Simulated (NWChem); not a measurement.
|  | SMILES | formula | geometry optimised at |
|---|---|---|---|
| A | C[O][Cd][SH] | CH4CdOS | PBE0/def2-SVP |
| B | N[SiH](F)Cl | SiNH3ClF | B3LYP/6-31G* (spherical d) |
| C | N[SiH](Cl)Br | SiNH3BrCl | B3LYP/6-31G* (spherical d) |
| D | C[O][Mg][SH] | CH4MgOS | PBE0/def2-SVP |

Question: Rank by static isotropic polarisability, lowest first, as NWChem gives it at PBE0/def2-SVPD; def2 core potentials past Kr. Flexible species stand in one conformer each, which need not be the lowest.

Answer: B (46.9 bohr³), D (63.4 bohr³), C (70.0 bohr³), A (72.0 bohr³)
